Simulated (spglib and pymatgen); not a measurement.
## La2Se3: a form to analyse

Space group I-42d (No. 122); a = b = 9.1095 Å, c = 27.2600 Å, α = β = γ = 90.00°

```
atom  site  symmetry       x       y       z
----  ----  --------  ------  ------  ------
La     16e         1  0.1375  0.2415  0.2891
La      8c       2..  0.0000  0.0000  0.1656
La      8d       .2.  0.3799  0.2500  0.1250
Se     16e         1  0.0724  0.1817  0.3951
Se     16e         1  0.0703  0.1762  0.0666
Se     16e         1  0.4203  0.1714  0.0165
```

Primitive lattice vectors (Å):
```
 -4.5547    4.5547   13.6300
  4.5547   -4.5547   13.6300
  4.5547    4.5547  -13.6300
```

Task: Give the reciprocal lattice vectors (with 2π) and the volume of the Brillouin zone.

Result: rows in 1/Å:
```
0.0000  0.6897  0.2305
0.6897  0.0000  0.2305
0.6897  0.6897  0.0000
```

Zone volume 0.2193 Å⁻³.

Task: Reduce the Γ-centred 4×4×4 Monkhorst–Pack mesh by symmetry and time reversal: how many points are left?

Result: 13 of 64.

The structure is the DFT-relaxed one (GGA, GGA+U or r2SCAN) of Materials Project entry mp-32798. Analysis: spglib and pymatgen, 0.01 Å.
